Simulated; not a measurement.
Molecule: C$_{2}$H$_{2}$, charge 0, multiplicity 1. SMILES: [C]=C
Geometry: optimised at B3LYP-D3(BJ)/def2-TZVP.

Atomisation energy built up term by term with the program (kcal/mol; UHF references for open shells; valence terms freeze the core; atomic spin-orbit terms are left out). Basis-set limits of correlation are two-point, X^-3; Hartree-Fock from the larger set.

The Hartree-Fock reference is unstable (checked in the largest basis), which strains HF and MP2. 

```csv
term,basis,kcal/mol
Hartree-Fock,aug-cc-pVQZ,258.87
CCSD correlation,"CBS(aug-cc-pVTZ,aug-cc-pVQZ)",…
(T),"CBS(aug-cc-pVTZ,aug-cc-pVQZ)",…
CCSDT - CCSD(T),cc-pVDZ,0.19
(Q),cc-pVDZ,0.37
core correlation,cc-pwCVTZ,1.72
scalar relativity (X2C),cc-pVTZ-DK against cc-pVTZ,-0.20
sum: De,,…
```

Task: Fill in the missing entries.

Result: 
- CCSD correlation, kcal/mol: 92.25
- (T), kcal/mol: 6.95
- sum: De, kcal/mol: 360.2
